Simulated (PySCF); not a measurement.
Mo(NH)(S)(F)(NH2) (FH₃MoN₂S), SMILES [NH]=[Mo]([NH2])([F])=[S], multiplicity 1. Coordinates come from a PBE-D3(BJ)/def2-SVP optimisation. The spin state was assumed, not searched. The structure was generated by enumeration; whether it is a known compound was not checked. The def2 effective core potentials stand for the cores of Mo; spin–orbit coupling is left out. One conformer was computed; it need not be the lowest.

Level of theory: PySCF with PBE-D3(BJ)/def2-SVP.

Harmonic wavenumbers (cm⁻¹): 177, 189, 199, 230, 250, 396, 470, 507, 550, 580, 660, 667, 729, 979, 1449, 3464, 3491, 3572. Rotational constants (GHz): 3.152, 2.192, 2.009; symmetry number 1.

### Question
Work out the zero-point energy and the ideal-gas rigid-rotor harmonic-oscillator thermochemistry at 298.15 K and 1 atm.

### Answer
ZPE = ½ Σ hcν = ½ × 18559 cm⁻¹ = 26.53 kcal/mol. H − E(el) = 31.59 kcal/mol. Entropy in cal/(mol K): translation 41.44, rotation 27.54, vibration 14.82, total 83.80. G − E(el) = 6.60 kcal/mol. Cp = 26.38 cal/(mol K).
